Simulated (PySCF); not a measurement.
Gas-phase reaction: 3 SiCl + SiHCl2 + SiH4 = 5 SiHCl

Energies from PySCF, thermal terms from the rigid-rotor harmonic-oscillator model, ideal gas at 1 bar. † marks an energy on the PBE0/def2-TZVP geometry and frequencies; other levels use their own. CCSD(T) freezes the core. 6-31G* has spherical d functions here. Open shells (unrestricted): SiCl (multiplicity 2, electronic degeneracy 4), SiHCl2 (multiplicity 2); the rest are closed-shell singlets. Spin-orbit splitting is ignored; it lowers the true energy and changes the entropy of SiCl. B3LYP is the form with VWN-RPA correlation. SiHCl2, SiHCl: computed as isolated molecules; such fragments, hydroxides, amides, oligomers or adducts are transient or little studied in the gas. CCSD(T) isn't extrapolated to the basis-set limit; its ΔH°(298 K) is -20.6 kJ in def2-SVP and -31.3 kJ in def2-TZVPP. The harmonic model lacks anharmonicity and excited electronic states, which grow with temperature; levels with a mode under 35 cm⁻¹ are left out.

| level | ΔE electronic, kJ | ΔH°(298 K), kJ | ΔS°(298 K), J/K | ΔG°(1400 K), kJ |
|---|---|---|---|---|
| B3LYP/6-31G* | 3 | -15 | 40 | -68 |
| BLYP/def2-TZVP† | -17 | -34 | 40 | -87 |
| CCSD(T)/def2-SVP† | -3 | -21 | 40 | -73 |
| PBE/def2-SVP | 11 | -7 | 39 | -59 |
| PBE/def2-TZVP† | 10 | -8 | 40 | -61 |
| PBE0/def2-QZVP† | 31 | 14 | 40 | -39 |
| PBE0/def2-TZVP | 31 | 13 | 40 | -39 |
| r2SCAN/def2-TZVP† | 59 | 41 | 40 | -11 |
| LDA/def2-TZVP† | -16 | -34 | 40 | -86 |
| ωB97X-V/def2-TZVP† | 1 | -16 | 40 | -69 |
ΔH° is lowest at BLYP/def2-TZVP† and highest at r2SCAN/def2-TZVP†. No reference value is set beside these.
